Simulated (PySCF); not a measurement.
Al(H)2(iPr) (C₃H₉Al), SMILES [AlH2][CH](C)C.

Geometry: PBE-D3(BJ)/def2-SVP.

Level of theory: PBE-D3(BJ)/def2-SVP (PySCF).

Frequencies are harmonic and unscaled.

```
mode  ν (cm⁻¹)  IR (km/mol)  moving atoms (share of kinetic energy)
----  --------  -----------  --------------------------------------
1           50          0.0                                  H 95 %
2          170          4.3                  H 65 %, C 27 %, Al 8 %
3          177          0.8                 C 48 %, H 43 %, Al 10 %
4          229          0.0                                  H 97 %
5          266          0.8                 H 70 %, C 20 %, Al 11 %
6          331          3.0                          C 49 %, H 43 %
7          497         64.7                  H 76 %, Al 15 %, C 8 %
8          511         33.8                 H 38 %, C 36 %, Al 26 %
9          596        149.7                 H 65 %, C 18 %, Al 16 %
10         765        291.3                                  H 92 %
11         879          9.9                          C 59 %, H 40 %
12         884          3.1                          H 88 %, C 12 %
13         926         21.1                          H 87 %, C 12 %
14         952          0.2                          H 75 %, C 25 %
15        1082          7.4                          C 69 %, H 31 %
16        1137          0.2                          C 50 %, H 50 %
17        1177          1.4                          H 57 %, C 42 %
18        1253          0.1                          H 72 %, C 28 %
19        1335          0.4                          H 80 %, C 20 %
20        1353          2.1                          H 81 %, C 19 %
21        1405          0.3                                  H 97 %
22        1422         10.0                                  H 96 %
23        1423          7.8                                  H 96 %
24        1433          3.8                                  H 97 %
25        1845        153.4                                  H 98 %
26        1855        254.8                                  H 95 %
27        2879         26.3                                  H 93 %
28        2938         35.8                                  H 97 %
29        2939         58.9                                  H 97 %
30        3012         52.2                           H 91 %, C 9 %
31        3013          1.3                           H 91 %, C 9 %
32        3042         12.7                           H 91 %, C 9 %
33        3042         28.3                           H 91 %, C 9 %
```
